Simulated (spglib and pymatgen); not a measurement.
# BaBrCl structure problem

BaBrCl: orthorhombic, a = 8.1481 Å, b = 5.0624 Å, c = 10.2863 Å, α = 90.00°, β = 90.00°, γ = 90.00°.

Question: Compute d for (3 -1 1) and (3 1 -2) and their interplanar angle.

Answer: d(3 -1 1) = 2.331 Å, d(3 1 -2) = 2.170 Å, angle between normals 66.9°; both lie in the zone [196].

Question: Compute d for (213) and (323) and their interplanar angle.

Answer: d(213) = 2.329 Å, d(323) = 1.629 Å, angle between normals 15.9°; both lie in the zone [-3 3 1].

Question: Compute d for (-2 -1 3) and (232) and their interplanar angle.

Answer: d(-2 -1 3) = 2.329 Å, d(232) = 1.492 Å, angle between normals 114.8°; both lie in the zone [-11 10 -4].

Coordinates from mp-28049 of the Materials Project (computed, not measured). Analysis: spglib and pymatgen, 0.01 Å.
